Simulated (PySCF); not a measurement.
Gas-phase reaction: 3 CH₃SiH + Si₂C = 2 (CH₃)₂Si + 3 Si

Method: PySCF energies plus ideal-gas RRHO corrections (1 bar). † marks an energy on the PBE0/def2-TZVP geometry and frequencies; other levels use their own. CCSD(T) freezes the core. 6-31G* has spherical d functions here. Open shells (unrestricted): Si (multiplicity 3); the rest are closed-shell singlets. Spin-orbit splitting is ignored; it lowers the true energy and changes the entropy of Si. B3LYP is the form with VWN-RPA correlation. CH₃SiH, (CH₃)₂Si: computed as isolated molecules; such fragments, hydroxides, amides, oligomers or adducts are transient or little studied in the gas. CCSD(T) isn't extrapolated to the basis-set limit. Warning, large T1 diagnostic: Si₂C (CCSD(T)/def2-SVP†). Warning, point group unlike the PBE0 one: Si₂C (B3LYP/6-31G*, HF/6-31G*).

```
level              ΔH°(298 K), kJ
-----------------  --------------
B3LYP/6-31G*                  425
CCSD(T)/def2-SVP†             384
HF/6-31G*                     [?]
HF/def2-TZVP†                 176
PBE/def2-SVP                  453
PBE0/def2-QZVP†               421
PBE0/def2-TZVP                [?]
r2SCAN/def2-TZVP†             [?]
LDA/def2-TZVP†                [?]
```

**Question.** Complete the blanks.

**Answer.** 
- HF/6-31G*, ΔH°(298 K), kJ: 144
- PBE0/def2-TZVP, ΔH°(298 K), kJ: 422
- r2SCAN/def2-TZVP†, ΔH°(298 K), kJ: 434
- LDA/def2-TZVP†, ΔH°(298 K), kJ: 538
